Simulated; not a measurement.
**Worked sum: energy of one form of CeTaN3 over another**

We look at the energy of one form of CeTaN3 over another. The value is E(A) − E(B), in meV per atom.

A: CeTaN3 (P4mm), 5 atoms in the cell; this is a cell whose start was taken from, or built on, an entry of a structure database, and that this text hasn't matched to a measured one; spin state with PBE: no moments.
```yaml
crystal:
  lattice:
    - [3.83445, 0.00000, 0.00000]
    - [0.00000, 3.83445, 0.00000]
    - [0.00000, 0.00000, 4.88810]
  atoms:
    - { symbol: Ce, position: [0.50000, 0.50000, 0.39414] }
    - { symbol: Ta, position: [0.00000, 0.00000, 0.81044] }
    - { symbol: N, position: [0.00000, 0.50000, 0.66704] }
    - { symbol: N, position: [0.50000, 0.00000, 0.66704] }
    - { symbol: N, position: [0.00000, 0.00000, 0.19762] }
```

B: CeTaN3 (Pnma), 20 atoms in the cell; this is a structure built by hand that this text hasn't matched to a measured one; spin state with PBE: no moments.
```
CeTaN3
1.0
    0.00000     0.00000     5.61034
    5.72530     0.00000     0.00000
    0.00000     7.97702     0.00000
Ce Ta N
4 4 12
Direct
  0.99234   0.45323   0.25000
  0.50766   0.95323   0.25000
  0.00766   0.54677   0.75000
  0.49234   0.04677   0.75000
  0.00000   0.00000   0.00000
  0.50000   0.50000   0.50000
  0.00000   0.00000   0.50000
  0.50000   0.50000   0.00000
  0.10103   0.03123   0.25000
  0.39897   0.53123   0.25000
  0.89897   0.96877   0.75000
  0.60103   0.46877   0.75000
  0.19794   0.30281   0.55291
  0.30206   0.80281   0.94709
  0.80206   0.69719   0.05291
  0.69794   0.19719   0.44709
  0.80206   0.69719   0.44709
  0.69794   0.19719   0.05291
  0.19794   0.30281   0.94709
  0.30206   0.80281   0.55291
```

The program with PAW potentials; structures come from PBE relaxations, nuclei static, no net charge. The program runs with its default PAW set. Other levels take these structures. The lattices are those relaxed with PBE, so at other levels the solids can be strained, which adds to the spread. Larger cells are relaxed from a start prepared with the learned potential CHGNet, on a coarser mesh till forces fall under 0.03 eV/Å, which some starts already meet. A dispersion term (D3(BJ), or D4 for r2SCAN) was computed beside these levels and is taken off wherever the name lacks it. The PAW files were made for PBE and serve at the other functionals too. Space groups of crystals are read within 0.01 Å. The runs are scalar-relativistic, without spin-orbit coupling. Runs with 4f elements can settle in higher electronic states, so these values are less sure. No phonons were computed, so the higher form may be unstable once its symmetry is let go.

Total energies of the cells in eV, at zero smearing width. They compare only within one column; the weights balance every element.

```
cell              atoms  weight        r2SCAN        PBEsol
----------------  -----  ------  ------------  ------------
A: CeTaN3 (P4mm)      5      +4  -17695.70561  -17433.24133
B: CeTaN3 (Pnma)     20      −1  -70784.56846  -69735.12876
```

r2SCAN: 4 × (-17695.70561) − (-70784.56846) = 1.746 eV; dividing by 20 atoms gives 87 meV/atom.

PBEsol: 4 × (-17433.24133) − (-69735.12876) = 2.163 eV; dividing by 20 atoms gives 108 meV/atom.

What follows from the r2SCAN value: Against the thermal energy at 300 K, k_BT = 25.9 meV, the difference of 87.3 meV per atom is 3.4 k_BT. To turn the order at 1000 K, where k_BT = 86.2 meV, the higher one would need 1.0 k_B per atom more entropy.
